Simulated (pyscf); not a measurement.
Optimised with ωB97X-D3(BJ)/def2-SVP in PySCF.

### Question
Estimate the classical barrier height and the reaction energy of Br–SnH₃ (SMILES [Br][SnH3]) + SnH₄ (SMILES [SnH4]) → H₃Sn–SnH₃ (SMILES [SnH3][SnH3]) + HBr (SMILES Br) at ωB97M-D3(BJ)/def2-TZVP. The step runs on the singlet surface, breaks Br–Sn, H–Sn and forms Sn–Sn, Br–H; take the separated reactants as zero.

### Answer
ΔE‡ = 196.3 kJ/mol, ΔE = +43.0 kJ/mol. Zero-point energy shifts the barrier by -2.8 kJ/mol. It is a four-centre exchange, with an imaginary mode of 926i cm⁻¹. At the saddle there is also a short H–Sn contact that neither side keeps. One saddle was located; it need not be the lowest between these sides. Elements up to Kr have no core potential and no relativistic terms here. Elements past Kr carry the def2 core potentials, without spin-orbit coupling.
